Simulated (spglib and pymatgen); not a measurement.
```cif
data_Cr10Te16
_chemical_formula_sum 'Cr10 Te16'
_space_group_name_H-M_alt 'C2/m'
_space_group_IT_number 12
_space_group_name_Hall '-C 2y'
_cell_length_a 12.37794
_cell_length_b 7.93303
_cell_length_c 9.17819
_cell_angle_alpha 90.000
_cell_angle_beta 131.681
_cell_angle_gamma 90.000
loop_
_atom_site_label
_atom_site_type_symbol
_atom_site_symmetry_multiplicity
_atom_site_Wyckoff_symbol
_atom_site_fract_x
_atom_site_fract_y
_atom_site_fract_z
_atom_site_occupancy
Cr1 Cr 4 h 0.50000 0.23452 0.50000 1
Cr2 Cr 4 i 0.26554 0.00000 0.00983 1
Cr3 Cr 2 a 0.00000 0.00000 0.00000 1
Te1 Te 4 i 0.04580 0.50000 0.33433 1
Te2 Te 8 j 0.21181 0.24528 0.16894 1
Te3 Te 4 i 0.02757 0.00000 0.32623 1
```

Question: Compute the powder pattern for Cu Kα radiation (λ = 1.54184 Å).

Answer: Simulated powder pattern, Cu Kα, λ = 1.54184 Å (kinematic, ideal powder, no thermal factors, no anomalous dispersion; the 30 strongest lines at most, above 1 %, up to 2θ = 90°):

```
2θ (°)  I/Imax (%)             hkl
------  ----------  --------------
14.31           12        (-2 0 1)
28.85           27        (-4 0 2)
29.64           48           (201)
29.68           51           (220)
29.84          100        (-2 2 2)
29.96           23        (-2 0 3)
38.97           17           (400)
39.07           21        (-4 2 1)
39.32           30        (-4 2 3)
39.48           12        (-4 0 4)
45.75           23           (040)
45.83           46           (023)
51.54           22        (-6 2 2)
51.85          8.6        (-6 2 4)
52.03           11        (-6 0 5)
54.77          9.1           (421)
54.99          9.2        (-4 4 2)
55.36          9.1        (-4 2 5)
55.46           20     (241)+(203)
55.65          8.4        (-2 4 3)
55.85          8.6        (-2 0 5)
59.77          9.4        (-8 0 4)
61.62          8.0  (440)+(-8 0 5)
71.75          8.0        (-6 4 5)
74.66          9.7     (224)+(260)
74.98          6.9        (-2 4 5)
77.96          8.0        (-8 2 1)
78.39          8.2        (-8 4 4)
78.94          8.5        (-8 2 7)
84.70          7.3           (063)
```

Structure: Materials Project mp-1213754, relaxed with DFT. (spglib and pymatgen; tolerance 0.01 Å.)
